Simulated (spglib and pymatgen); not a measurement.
Space group I-43m (No. 217); a = b = c = 7.759 Å, α = β = γ = 90.00°

| atom | site | symmetry | x | y | z |
|---|---|---|---|---|---|
| Sr | 6b | -42.m | 0.0000 | 0.0000 | 0.5000 |
| Ga | 8c | .3m | 0.1913 | 0.1913 | 0.1913 |
| Ir | 8c | .3m | 0.3719 | 0.3719 | 0.3719 |

Task: Compute the powder pattern for neutron radiation (λ = 1.5401 Å).

Result: Simulated powder pattern, neutron, λ = 1.5401 Å (kinematic, ideal powder, no thermal factors, coherent scattering alone; the 30 strongest lines at most, above 1 %, up to 2θ = 90°):

```json
[
 {"2θ (°)": "16.14", "d (Å)": "5.487", "I/Imax (%)": "48", "hkl": "(110)"},
 {"2θ (°)": "28.14", "d (Å)": "3.168", "I/Imax (%)": "15", "hkl": "(211)"},
 {"2θ (°)": "32.60", "d (Å)": "2.743", "I/Imax (%)": "58", "hkl": "(220)"},
 {"2θ (°)": "36.58", "d (Å)": "2.454", "I/Imax (%)": "100", "hkl": "(310)"},
 {"2θ (°)": "40.21", "d (Å)": "2.240", "I/Imax (%)": "23", "hkl": "(222)"},
 {"2θ (°)": "43.59", "d (Å)": "2.074", "I/Imax (%)": "81", "hkl": "(321)"},
 {"2θ (°)": "46.78", "d (Å)": "1.940", "I/Imax (%)": "3.7", "hkl": "(400)"},
 {"2θ (°)": "49.80", "d (Å)": "1.829", "I/Imax (%)": "82", "hkl": "(411)+(330)"},
 {"2θ (°)": "52.70", "d (Å)": "1.735", "I/Imax (%)": "15", "hkl": "(420)"},
 {"2θ (°)": "55.48", "d (Å)": "1.654", "I/Imax (%)": "28", "hkl": "(332)"},
 {"2θ (°)": "58.18", "d (Å)": "1.584", "I/Imax (%)": "19", "hkl": "(422)"},
 {"2θ (°)": "60.80", "d (Å)": "1.522", "I/Imax (%)": "29", "hkl": "(431)+(510)"},
 {"2θ (°)": "65.85", "d (Å)": "1.417", "I/Imax (%)": "28", "hkl": "(521)"},
 {"2θ (°)": "68.30", "d (Å)": "1.372", "I/Imax (%)": "49", "hkl": "(440)"},
 {"2θ (°)": "70.71", "d (Å)": "1.331", "I/Imax (%)": "23", "hkl": "(433)+(530)"},
 {"2θ (°)": "73.09", "d (Å)": "1.293", "I/Imax (%)": "27", "hkl": "(442)+(600)"},
 {"2θ (°)": "75.43", "d (Å)": "1.259", "I/Imax (%)": "68", "hkl": "(611)+(532)"},
 {"2θ (°)": "77.75", "d (Å)": "1.227", "I/Imax (%)": "1.3", "hkl": "(620)"},
 {"2θ (°)": "80.05", "d (Å)": "1.197", "I/Imax (%)": "7.5", "hkl": "(541)"},
 {"2θ (°)": "82.34", "d (Å)": "1.170", "I/Imax (%)": "72", "hkl": "(622)"},
 {"2θ (°)": "84.61", "d (Å)": "1.144", "I/Imax (%)": "13", "hkl": "(631)"},
 {"2θ (°)": "86.87", "d (Å)": "1.120", "I/Imax (%)": "7.8", "hkl": "(444)"},
 {"2θ (°)": "89.13", "d (Å)": "1.097", "I/Imax (%)": "47", "hkl": "(543)+(550)"}
]
```

The structure is the DFT-relaxed one (GGA, GGA+U or r2SCAN) of Materials Project entry mp-1095369. Analysis: spglib and pymatgen, 0.01 Å.
